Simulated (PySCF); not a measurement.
Au(CNMe) (C₂H₃AuN), SMILES [C-](->[Au+])#[N+]C, charge +1, multiplicity 1. Heavy atoms are numbered as in [Au+:1]<-[C-:4]#[N+:3][CH3:2]. Hydrogens are named by the atom that carries them.

Geometry: r2SCAN-D4/def2-SVP. The multiplicity is an assumed one; other spin states were not compared. The isomer is the one that the SMILES or the coordinates give; other isomers of the formula were not compared. The def2 effective core potentials stand for the cores of Au; spin–orbit coupling is left out.

Calculation: PBE/def2-TZVPD (PySCF).

Mulliken values depend strongly on the basis, most of all with diffuse functions as here. ESP charges are fitted to the potential on shells at 1.4 to 2.0 van der Waals radii. Atomic charges (e), one atom of each kind:

| atom | ESP fit | Mulliken |
|---|---|---|
| Au1 | 0.90 | 0.04 |
| C2 (CH3) | -0.60 | -0.57 |
| N3 | 0.89 | 0.21 |
| C4 | -0.90 | 0.48 |
| H on C2 | 0.24 | 0.28 |
